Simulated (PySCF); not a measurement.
Gas-phase reaction: GaF + 2 CF₃ = GaF₃ + C₂F₄

Method: PySCF energies (xtb for GFN2) plus ideal-gas RRHO corrections (1 bar). † marks an energy on the PBE0/def2-TZVP geometry and frequencies; other levels use their own. MP2 and CCSD(T) freeze the core. 6-31G* has spherical d functions here. Open shells (unrestricted): CF₃ (multiplicity 2); the rest are closed-shell singlets. GFN2 has no spin-polarisation term. B3LYP is the form with VWN-RPA correlation. Ga: all electrons, no relativistic terms. MP2 isn't extrapolated to the basis-set limit. CCSD(T) isn't extrapolated to the basis-set limit.

```json
[
 {"level": "B3LYP/6-31G*", "ΔH°(298 K), kJ": "-319"},
 {"level": "BLYP/def2-TZVP†", "ΔH°(298 K), kJ": "-333"},
 {"level": "CCSD(T)/def2-SVP†", "ΔH°(298 K), kJ": "-374"},
 {"level": "CCSD(T)/def2-TZVPP†", "ΔH°(298 K), kJ": "…"},
 {"level": "GFN2-xTB", "ΔH°(298 K), kJ": "…"},
 {"level": "HF/6-31G*", "ΔH°(298 K), kJ": "-240"},
 {"level": "M06-2X/def2-TZVP†", "ΔH°(298 K), kJ": "…"},
 {"level": "MP2/def2-TZVPP†", "ΔH°(298 K), kJ": "…"},
 {"level": "r2SCAN/def2-TZVP†", "ΔH°(298 K), kJ": "-353"},
 {"level": "LDA/def2-TZVP†", "ΔH°(298 K), kJ": "-397"}
]
```

Q: Complete the blanks.

A: 
- CCSD(T)/def2-TZVPP†, ΔH°(298 K), kJ: -399
- GFN2-xTB, ΔH°(298 K), kJ: -414
- M06-2X/def2-TZVP†, ΔH°(298 K), kJ: -395
- MP2/def2-TZVPP†, ΔH°(298 K), kJ: -424
